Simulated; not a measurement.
Consider Ge2WN4 (monolayer).

The cell holds 7 atoms: 1 W, 4 N and 2 Ge. Its edges and angles: a = 3.023 Å, b = 3.023 Å, c = 38.000 Å, α = 90.0°, β = 90.0°, γ = 120.0°. Vacuum lies along c.

```xyz
7
Lattice="3.0226 0.0000 0.0000 -1.5113 2.6176 0.0000 0.0000 0.0000 38.0000" Properties=species:S:1:pos:R:3
W     0.0000    0.0000   19.0000
N     0.0000    1.7451   20.2170
N     0.0000    1.7451   17.7830
Ge    0.0000    1.7451   22.0945
Ge    0.0000    1.7451   15.9055
N     1.5113    0.8725   22.7096
N     1.5113    0.8725   15.2904
```

The structure was relaxed with PBE. The runs that relaxed it are not among those shown. Spin-orbit coupling is left out unless a run names it.

Gaps computed with an electronic-structure code without a self-energy: PBE 1.26 eV, PBE+SOC 1.24 eV and HSE06 1.64 eV.

Question: Estimate the G0W0@PBE gap with 6×6×1 mesh, 357 empty bands, screening to 65 eV, PAW set soft_1 files.

About 1.83 eV: on its mesh the run moves the gap from 1.31 eV by +0.57 eV, and the mesh misses the edges by 0.05 eV. Among the scalar-relativistic levels given, HSE06 is nearest (−0.19 eV). Bands and cutoff are finite, so the gap is not at the basis limit. The miss can reach some tenths of an eV and take either sign; the mesh is an error of its own. The mesh in the plane is coarse for a sheet; gap and any exciton binding can still move on denser ones. The many-body steps are scalar-relativistic: spin-orbit coupling is not in them.

Wall times in the study that this comes from, which may hold more runs than are used here (Ge2WN4, 7 atoms, cutoff 420 eV), all on 4 threads of Arm Neoverse V1, shared host:

| run | level | k-mesh | empty bands | screening cutoff | frequencies | wall time |
| --- | --- | --- | --- | --- | --- | --- |
| SCF and bands | PBE | 9×9×1 | – | – | – | 12 s |
| G0W0 | PBE | 6×6×1 | 357 | 65 eV | contour deformation | 4.2 min |
| SCF and bands | HSE06 | 6×6×1 | – | – | – | 1.7 min |
| SCF and bands | PBE, spin-orbit | 9×9×1 | – | – | – | 86 s |

[Paths, hosts, dates, memory and timing lines, banners, echoed tables and standing remarks are left out of the program output.]

[Logs are printed without paths, hosts, clocks, repeated set-up lines and the standing remarks that a program may print on its own settings, such as how far it seeks lower states.]

[Runs of the session that timed out or met a known fault of the program may be left out.]

[Cells called generated may have been cut or substituted from an entry of the Crystallography Open Database or the Materials Project.]

[Hosts, paths, dates, database ids (printed as entryN), source tags and the programs' standing remarks are cut or masked in the printed files.]
